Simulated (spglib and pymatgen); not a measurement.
```cif
data_Al16La2Mn8
_chemical_formula_sum 'La2 Mn8 Al16'
_space_group_name_H-M_alt 'I4/mmm'
_space_group_IT_number 139
_space_group_name_Hall '-I 4 2'
_cell_length_a 8.92254
_cell_length_b 8.92254
_cell_length_c 5.20504
_cell_angle_alpha 90.000
_cell_angle_beta 90.000
_cell_angle_gamma 90.000
loop_
_atom_site_label
_atom_site_type_symbol
_atom_site_symmetry_multiplicity
_atom_site_Wyckoff_symbol
_atom_site_fract_x
_atom_site_fract_y
_atom_site_fract_z
_atom_site_occupancy
La1 La 2 a 0.00000 0.00000 0.00000 1
Mn1 Mn 8 f 0.25000 0.25000 0.25000 1
Al1 Al 8 i 0.00000 0.34183 0.00000 1
Al2 Al 8 j 0.00000 0.22931 0.50000 1
```

Question: Do the factor-group analysis of the Γ-point phonons.

Answer: Point group 4/mmm, 13 atoms in the primitive cell, 39 modes. Γ = 2A1g + 2A2g + 2B1g + 2B2g + 2Eg + A1u + 5A2u + 2B1u + 3B2u + 8Eu. Acoustic: A2u + Eu. IR active: 4A2u + 7Eu. Raman active: 2A1g + 2B1g + 2B2g + 2Eg. Silent: 2A2g + A1u + 2B1u + 3B2u. (Labels as in phonopy's character tables, standard setting.)

Coordinates from mp-1103819 of the Materials Project (computed, not measured). Worked out with spglib and pymatgen to 0.01 Å.
